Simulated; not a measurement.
Input file for the program: R-CCSD(T)/cc-pVDZ on CH6AsBO (SMILES COB[AsH2]), a point of a torsion scan. The run froze 17 orbitals, filled d shells among them.

Input for the program:
```yaml
crystal:
  periodic: [false, false, false]
  atoms:
    - {symbol: C, position_ang: [-1.11613645, -0.16805296, -0.92645216]}
    - {symbol: O, position_ang: [-0.63837280, -0.90312083, 0.16760287]}
    - {symbol: B, position_ang: [-0.69761508, -2.21372890, 0.32311152]}
    - {symbol: As, position_ang: [-1.49299466, -3.56952612, -0.99061102]}
    - {symbol: H, position_ang: [-1.57045253, -0.81611817, -1.68747172]}
    - {symbol: H, position_ang: [-0.28178420, 0.37999712, -1.37039953]}
    - {symbol: H, position_ang: [-1.86034771, 0.54900630, -0.57137130]}
    - {symbol: H, position_ang: [-0.18635678, -2.58417557, 1.31894960]}
    - {symbol: H, position_ang: [-1.97953113, -4.46544413, 0.10755025]}
    - {symbol: H, position_ang: [-2.84771973, -2.90403119, -1.02569172]}
basis:
  gaussian:
    orbitals: cc-pVDZ
magnetization: {spin_polarized: false}
correlation: {method: ccsd_t, electrons: outside_noble_gas}
scf: {lower_state_search: off}
```

Task: Predict the final total energy.

Result: -2375.6993 hartree (reference determinant -2375.1055, T1 diagnostic 0.015).

Task: How many basis functions does it have, and what does it roughly cost on one machine?

Result: 99 functions; very roughly 6 core-seconds.
